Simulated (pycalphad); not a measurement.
Source of the numbers: pycalphad with the COST 507 light-alloy database (1999); pressure 1 atm. The database dates from 1999; later assessments differ in places, in temperatures and in the compounds included. Amounts are mole fractions of atoms.

Question: Give the equilibrium state of Al-1.5Cu (at.%) at 625 K.

Answer: FCC_A1, fraction 0.966, with 0.38 Cu at.%; ALCU_THETA, fraction 0.034, with 33.0 Cu at.%.

Question: Give the equilibrium state of Al-1.5Cu (at.%) at 900 K.

Answer: FCC_A1, fraction 0.813, with 0.56 Cu at.%; LIQUID, fraction 0.187, with 5.6 Cu at.%.

Database names, with the compositions (at.%) that they take in these runs: ALCU_THETA: Al 67 Cu 32. FCC_A1 is fcc.
